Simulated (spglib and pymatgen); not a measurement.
Ag2H2IOF structure problem

Given:

```cif
data_H4Ag4F2I2O2
_chemical_formula_sum 'Ag4 H4 I2 O2 F2'
_space_group_name_H-M_alt 'P 1'
_space_group_IT_number 1
_cell_length_a 4.86078
_cell_length_b 7.90707
_cell_length_c 6.50506
_cell_angle_alpha 90.000
_cell_angle_beta 91.190
_cell_angle_gamma 90.000
loop_
_space_group_symop_operation_xyz
  'x, y, z'
loop_
_atom_site_label
_atom_site_type_symbol
_atom_site_fract_x
_atom_site_fract_y
_atom_site_fract_z
_atom_site_occupancy
Ag1 Ag 0.02248 0.49565 0.29414 1
Ag2 Ag 0.97752 0.99565 0.70586 1
Ag3 Ag 0.00173 0.95749 0.27794 1
Ag4 Ag 0.99827 0.45749 0.72206 1
H1 H 0.70777 0.26220 0.01158 1
H2 H 0.29223 0.76220 0.98842 1
H3 H 0.55704 0.44984 0.00891 1
H4 H 0.44296 0.94984 0.99109 1
I1 I 0.31727 0.22126 0.49545 1
I2 I 0.68273 0.72126 0.50455 1
O1 O 0.73952 0.38794 0.01066 1
O2 O 0.26048 0.88794 0.98934 1
F1 F 0.70942 0.06293 0.99748 1
F2 F 0.29058 0.56293 0.00252 1
```

Question: Reduce this cell to its standard setting and name the space group.

Answer: Monoclinic, point group 2, Pearson symbol mP14; the primitive cell holds 14 atoms. Sites, in one of the equivalent choices of origin:

Space group P2₁ (No. 4); a = 4.861 Å, b = 7.907 Å, c = 6.505 Å, α = 90.00°, β = 91.19°, γ = 90.00°

| atom | site | symmetry | x | y | z |
|---|---|---|---|---|---|
| Ag | 2a | 1 | 0.0225 | 0.4956 | 0.2941 |
| Ag | 2a | 1 | 0.0017 | 0.9575 | 0.2779 |
| H | 2a | 1 | 0.7078 | 0.2622 | 0.0116 |
| H | 2a | 1 | 0.5570 | 0.4498 | 0.0089 |
| I | 2a | 1 | 0.3173 | 0.2213 | 0.4954 |
| O | 2a | 1 | 0.7395 | 0.3879 | 0.0107 |
| F | 2a | 1 | 0.2906 | 0.5629 | 0.0025 |

Structure: Materials Project mp-690687, relaxed with DFT. (spglib and pymatgen; tolerance 0.01 Å.)
